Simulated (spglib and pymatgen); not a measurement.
# CsVSeO5 structure problem

The cell below is in an arbitrary setting: basis, origin, orientation and order of atoms are not standard.

```cif
data_Cs4O20Se4V4
_chemical_formula_sum 'Cs4 O20 Se4 V4'
_space_group_name_H-M_alt 'P 1'
_space_group_IT_number 1
_cell_length_a 14.41837
_cell_length_b 11.17560
_cell_length_c 7.90841
_cell_angle_alpha 44.956
_cell_angle_beta 56.736
_cell_angle_gamma 41.068
loop_
_space_group_symop_operation_xyz
  'x, y, z'
loop_
_atom_site_label
_atom_site_type_symbol
_atom_site_fract_x
_atom_site_fract_y
_atom_site_fract_z
_atom_site_occupancy
Cs1 Cs 0.67669 0.60299 0.43077 1
Cs2 Cs 0.15189 0.41329 0.91067 1
Cs3 Cs 0.42069 0.33049 0.22467 1
Cs4 Cs 0.89589 0.14079 0.17377 1
O1 O 0.45659 0.13329 0.02167 1
O2 O 0.16039 0.31099 0.40797 1
O3 O 0.59669 0.48129 0.96987 1
O4 O 0.22889 0.95639 0.55367 1
O5 O 0.83009 0.83389 0.41677 1
O6 O 0.11599 0.61049 0.38507 1
O7 O 0.94609 0.93579 0.69037 1
O8 O 0.62649 0.80799 0.63777 1
O9 O 0.99629 0.41749 0.73287 1
O10 O 0.74249 0.90989 0.92837 1
O11 O 0.34369 0.78739 0.10787 1
O12 O 0.18479 0.80359 0.48887 1
O13 O 0.59699 0.64549 0.09767 1
O14 O 0.97589 0.26249 0.30947 1
O15 O 0.95289 0.67899 0.15397 1
O16 O 0.57629 0.32629 0.74407 1
O17 O 0.61969 0.06479 0.60137 1
O18 O 0.41219 0.43279 0.53437 1
O19 O 0.97559 0.09829 0.76627 1
O20 O 0.38779 0.94019 0.64927 1
Se1 Se 0.83829 0.94059 0.94107 1
Se2 Se 0.35719 0.68419 0.39717 1
Se3 Se 0.21539 0.05959 0.66357 1
Se4 Se 0.73429 0.80319 0.68247 1
V1 V 0.52179 0.70779 0.92057 1
V2 V 0.55469 0.18279 0.78027 1
V3 V 0.01789 0.56099 0.43887 1
V4 V 0.05079 0.03599 0.56337 1
```

**Question.** What is the symmetry of this crystal? Give space group, standard cell and sites.

**Answer.** Monoclinic, point group 2, Pearson symbol mP32; the primitive cell holds 32 atoms. Sites, in one of the equivalent choices of origin:

Space group P2₁ (No. 4); a = 7.896 Å, b = 7.908 Å, c = 9.477 Å, α = γ = 90.00°, β = 92.61°

| atom | site | symmetry | x | y | z |
|---|---|---|---|---|---|
| Cs | 2a | 1 | 0.1215 | 0.9916 | 0.3904 |
| Cs | 2a | 1 | 0.5930 | 0.2570 | 0.1344 |
| V | 2a | 1 | 0.4207 | 0.2989 | 0.7316 |
| V | 2a | 1 | 0.0714 | 0.4313 | 0.2355 |
| Se | 2a | 1 | 0.6207 | 0.0011 | 0.5520 |
| Se | 2a | 1 | 0.1168 | 0.2197 | 0.9291 |
| O | 2a | 1 | 0.4317 | 0.8927 | 0.1703 |
| O | 2a | 1 | 0.3132 | 0.1605 | 0.8741 |
| O | 2a | 1 | 0.2556 | 0.4278 | 0.7100 |
| O | 2a | 1 | 0.5058 | 0.3619 | 0.5438 |
| O | 2a | 1 | 0.4737 | 0.0670 | 0.6666 |
| O | 2a | 1 | 0.9198 | 0.3290 | 0.3104 |
| O | 2a | 1 | 0.0843 | 0.6213 | 0.3107 |
| O | 2a | 1 | 0.0271 | 0.0201 | 0.9426 |
| O | 2a | 1 | 0.1698 | 0.2584 | 0.1015 |
| O | 2a | 1 | 0.2763 | 0.3534 | 0.3402 |

The structure is the DFT-relaxed one (GGA, GGA+U or r2SCAN) of Materials Project entry mp-1201217. (spglib and pymatgen; tolerance 0.01 Å.)
